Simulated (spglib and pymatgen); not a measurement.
```
Tl2PdSe2
1.0
    6.15641     0.00000     0.00000
    0.00000    11.47439     0.00000
    0.00000     0.00000     3.70698
Tl Pd Se
4 2 4
Direct
  0.61146   0.15302   0.00000
  0.38854   0.84698   0.00000
  0.11146   0.34698   0.00000
  0.88854   0.65302   0.00000
  0.00000   0.00000   0.00000
  0.50000   0.50000   0.00000
  0.67776   0.38962   0.50000
  0.32224   0.61038   0.50000
  0.17776   0.11038   0.50000
  0.82224   0.88962   0.50000
```

Problem. Compute the reciprocal basis b1, b2, b3 (a_i·b_j = 2π δ_ij).

Solution. rows in 1/Å:
```
1.0206  0.0000  0.0000
0.0000  0.5476  0.0000
0.0000  0.0000  1.6950
```

Zone volume 0.9472 Å⁻³.

Problem. How many irreducible k-points remain of a Γ-centred 7×4×12 mesh, with time reversal?

Solution. 84 of 336.

The structure is the DFT-relaxed one (GGA, GGA+U or r2SCAN) of Materials Project entry mp-28954. Worked out with spglib and pymatgen to 0.01 Å.
